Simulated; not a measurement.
Output of an unnamed-code run (abridged):

```
WARN dft: RAYON_NUM_THREADS=1 ignored (pool sized by the plan → 1); use --threads N
scf.n_bands auto-derived: 48 (N_el = 78.0; filled up to band 39; 47 by the electrons, moments and atoms)
Pseudopotentials: kind: paw
Pseudopotential: B, paw, valence charge 3
Pseudopotential: Pt, paw, valence charge 18
Crystal: 6 atoms, lattice volume = 76.914 Å³
Basis set: ecut = 420 eV, 1487 PW (Γ)
Bands: 48, of which v1, the nominal top of the filled ones, is band 39 counted from 1 (38 counted from 0)
Symmetry: 1 space group operations
Space group: P1 (ITA 1), of the structure as read, at distance tolerance 4.3e-5 Å
k-points: 68 of 128 (time reversal used)
PAW frozen core: B, regenerated for the run's functional, and the local potential with it
PAW frozen core: Pt, regenerated for the run's functional, and the local potential with it
Initial density: superposition of atomic densities (chi_scale 0.1, normalization cell, long waves kept (reshape's long-wave potential 0.02 eV rms))
Initial wavefunctions: pseudopotential atomic-orbital guess
Eigensolver: davidson
Functional: x = slater, c = lda
SCF iter   1: F=—  HF=-49290.692327 eV  |F-HF|=—  |Δ(HF+E_count)|=         —  Δρ=1.35e-1  dr2=2.42e1  ethr=3.10e-3  ⟨swp⟩=5.2  Hψ=11172  notcnv=0  defer=64
all-band conjugate gradients solve this SCF's bands
preconditioner: auto → Kerker (q_TF=auto, 2.735 Å⁻¹)
SCF iter   2: F=—  HF=-49287.248266 eV  |F-HF|=—  |Δ(HF+E_count)|=    3.44e0  Δρ=7.09e-2  dr2=7.65e0  ethr=3.10e-3  ⟨swp⟩=2.0  Hψ=5567  notcnv=0  defer=34
SCF iter   3: F=—  HF=-49285.808568 eV  |F-HF|=—  |Δ(HF+E_count)|=    1.44e0  Δρ=9.13e-3  dr2=1.34e-1  ethr=3.10e-3  ⟨swp⟩=2.5  Hψ=5393  notcnv=0  defer=34
SCF iter   4: F=—  HF=-49285.779704 eV  |F-HF|=—  |Δ(HF+E_count)|=   2.89e-2  Δρ=1.98e-3  dr2=8.43e-3  ethr=1.71e-4  ⟨swp⟩=2.2  Hψ=5130  notcnv=0  defer=34
SCF iter   5: F=—  HF=-49285.778265 eV  |F-HF|=—  |Δ(HF+E_count)|=   1.44e-3  Δρ=6.49e-4  dr2=3.88e-4  ethr=1.08e-5  ⟨swp⟩=2.1  Hψ=4360  notcnv=0  defer=34
SCF iter   6: F=—  HF=-49285.778165 eV  |F-HF|=—  |Δ(HF+E_count)|=   9.93e-5  Δρ=1.31e-4  dr2=1.51e-5  ethr=4.97e-7  ⟨swp⟩=2.0  Hψ=4424  notcnv=0  defer=34
SCF iter   7: F=—  HF=-49285.778169 eV  |F-HF|=—  |Δ(HF+E_count)|=   3.67e-6  Δρ=2.60e-5  dr2=4.86e-7  ethr=1.94e-8  ⟨swp⟩=2.2  Hψ=4550  notcnv=0  defer=34
SCF iter   8: F=-49285.778169 eV  HF=-49285.778169 eV  |F-HF|=1.10e-8  |Δ(HF+E_count)|=   9.21e-8  Δρ=4.94e-6  dr2=2.05e-8  ethr=1.28e-10  ⟨swp⟩=9.3  Hψ=12887  notcnv=0
SCF 1 converged in 8 iterations: F = -49285.778169 eV  dr2 = 2.05e-8
SCF converged after 8 iterations
Free energy (F): -49285.778169 eV
Harris-Foulkes:  -49285.778169 eV  (|F-HF|=1.10e-8)
Internal energy: -49285.598917 eV  (E = F + TS)
E sigma→0 (E₀):  -49285.688543 eV
Entropy (-TS):   -0.179252 eV (-29.875 meV/atom)
Fermi energy:    19.980806 eV
--- Per-component energies (eV) ---
  E_band       = -703.670880
  E_kinetic    = 2482.397188
  E_local      = -6640.416029  (includes V_loc(G=0)·N_el)
  E_nonlocal   = 861.550315
  E_hartree    = 2527.801121
  E_xc         = -989.066351
  E_vxc        = -1161.123102  (∫ρ·V_xc dr)
  E_paw        = -36971.672539  (= ΣΔE_a)
  E_vpaw       = -1301.693627  (= ΣTr[D̂ρ^β])
  E_aug_tail   = 0.004160  (compensation charges beyond the density's cutoff)
  E_ewald      = -10558.144082
  E_core_change = 1.947301  (= ΣΔE_core)
  E_smearing   = -0.179252  (= −TS)
  E_closure    = 0.000000  (closes the sum)
  Σ components = -49285.778169   (vs F -49285.778169, Δ=0.00e0)
--- Forces (eV/Å), atoms counted from 1 ---
  atom   1  B     -0.10871593     0.01922674    -0.16813935
  atom   2  B      0.11764437     0.10714408     0.13402620
  atom   3  Pt    -0.04269833    -0.06600728    -0.58518359
  atom   4  Pt     0.05373221    -0.04040735     0.54240402
  atom   5  Pt     0.04572480     0.01776116    -0.21464215
  atom   6  Pt    -0.06568702    -0.03771805     0.29153450
  max |Σ_I F_I| component: 7.00e-7 eV/Å
--- Stress (GPa, compression-positive) ---
       -9.812395       0.355999       0.049364
        0.355999     -10.097744       0.114116
        0.049364       0.114116     -11.380951
  P = ⅓ Tr σ = -10.4304 GPa (-104.304 kbar)
  The stress holds the Pulay correction. Without it, at fixed plane waves, as pw.x and ABINIT print it: P = -10.5125 GPa
--- Band table (eV; the first three rows and the last of 68) ---
  k-point 0: bands = ["-78.9536", "-78.9454", "-78.9258", "-78.9171", "-33.1862", "-33.0618", "-33.0573", "-32.9281", "-32.9023", "-32.8915", "-32.8818", "-32.8734", "-32.8697", "-32.8592", "-32.8441", "-32.8377", "7.9394", "8.7070", "10.8881", [...]
  k-point 1: bands = ["-78.9536", "-78.9455", "-78.9258", "-78.9171", "-33.1548", "-33.1434", "-32.9808", "-32.9545", "-32.9019", "-32.8912", "-32.8833", "-32.8744", "-32.8683", "-32.8583", "-32.8444", "-32.8380", "8.2513", "8.2634", "11.4953", [...]
  k-point 2: bands = ["-78.9520", "-78.9442", "-78.9242", "-78.9159", "-33.1783", "-33.0609", "-33.0532", "-32.9367", "-32.9214", "-32.9081", "-32.9039", "-32.8888", "-32.8858", "-32.8738", "-32.8689", "-32.8474", "8.3103", "8.9945", "11.3733", [...]
  k-point 67: bands = ["-78.9423", "-78.9371", "-78.9139", "-78.9094", "-33.1218", "-33.1207", "-33.0926", "-33.0840", "-33.0467", "-33.0293", "-32.9620", "-32.9548", "-32.9476", "-32.9307", "-32.9188", "-32.8899", "11.0756", "11.0935", "12.2918", [...]
```

The structure:

```xyz
6
Lattice="2.9283 0.0000 0.0000 -1.4642 2.5360 0.0000 0.0000 0.0000 10.3572" Properties=species:S:1:pos:R:3 pbc="T T T"
B      1.4638     0.8438     7.7795
B      0.0003     1.6787     2.5805
Pt     1.4808     0.8554     3.9994
Pt    -0.0229     1.7044     6.3602
Pt    -0.0147     1.6809     9.1541
Pt     1.4852     0.8447     1.1979
```

**Question.** Write an input that gives this output.

**Answer.** Other spellings and defaults could give the same log, and not every line can be read from it. The input that was run (DFT, LDA (PW92), plane waves, PAW files made with PBE):

Input for a build of the unnamed code from before 0.2:
```yaml
# BPt2
crystal:
  lattice:
    - [2.928310, 0.000000, 0.000000]
    - [-1.464155, 2.535991, 0.000000]
    - [0.000000, 0.000000, 10.357220]
  atoms:
    - { symbol: B, position: [0.666236, 0.332740, 0.751114] }
    - { symbol: B, position: [0.331072, 0.661946, 0.249153] }
    - { symbol: Pt, position: [0.674331, 0.337318, 0.386150] }
    - { symbol: Pt, position: [0.328241, 0.672098, 0.614083] }
    - { symbol: Pt, position: [0.326387, 0.662828, 0.883838] }
    - { symbol: Pt, position: [0.673733, 0.333071, 0.115662] }
basis:
  ecutwfc: 420.0
kpoints:
  mp_grid:
    grid: [8, 8, 2]
hamiltonian:
  xc: lda
  pseudopotentials:
    paw: { folder: ./paw }
    kind: paw
scf:
  occupations:
    method: fermi_dirac
    width: 0.136
output:
  forces: true
  eigenvalues: true
  stress: true
```

The starting cell comes from a database of computed structures (which also holds hypothetical and non-ambient phases and stackings), without a prior relaxation at this level. Its atoms were displaced at random from the sites of space group no. 194. Spin-orbit coupling is off. Spin polarisation is off. With a pressure of about -10 GPa the cell is away from its equilibrium volume at this level. The unnamed code's pressure includes its estimate of the finite-basis (Pulay) stress.

The unnamed code is a quantum-chemistry and plane-wave program.
